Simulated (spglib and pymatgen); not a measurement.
Simulated powder pattern, Fe Kα, λ = 1.93735 Å (kinematic, ideal powder, no thermal factors, no anomalous dispersion; the 14 strongest lines at most, above 1 %, up to 2θ = 90°):

```tsv
2θ (°)	I/Imax (%)
29.65	100
38.37	32
38.37	25
39.15	19
41.14	27
42.10	21
47.79	14
49.22	71
49.86	24
51.52	34
52.33	27
57.25	20
61.55	21
74.90	19
```

Q: Pick the candidate that matches the pattern.
A. Er2B6Os, Pbam (No. 55), a = 9.0816 Å, b = 11.4483 Å, c = 3.6253 Å, α = β = γ = 90.00°
B. Y2B6Os, Pbam (No. 55), a = 9.1593 Å, b = 11.5300 Å, c = 3.6573 Å, α = β = γ = 90.00°
C. Tb2B6Os, Pbam (No. 55), a = 9.1850 Å, b = 11.5482 Å, c = 3.6717 Å, α = β = γ = 90.00°
D. Gd2B6Os, Pbam (No. 55), a = 9.1463 Å, b = 11.5657 Å, c = 3.7863 Å, α = β = γ = 90.00°

A: D, Gd2B6Os, Pbam (No. 55), a = 9.1463 Å, b = 11.5657 Å, c = 3.7863 Å, α = β = γ = 90.00°

Other candidates: Er2B6Os, DFT-relaxed, Materials Project mp-1198965; Y2B6Os, DFT-relaxed, Materials Project mp-1201886; Tb2B6Os, DFT-relaxed, Materials Project mp-1200538.

The structure is the DFT-relaxed one (GGA, GGA+U or r2SCAN) of Materials Project entry mp-1202304. Analysis: spglib and pymatgen, 0.01 Å.
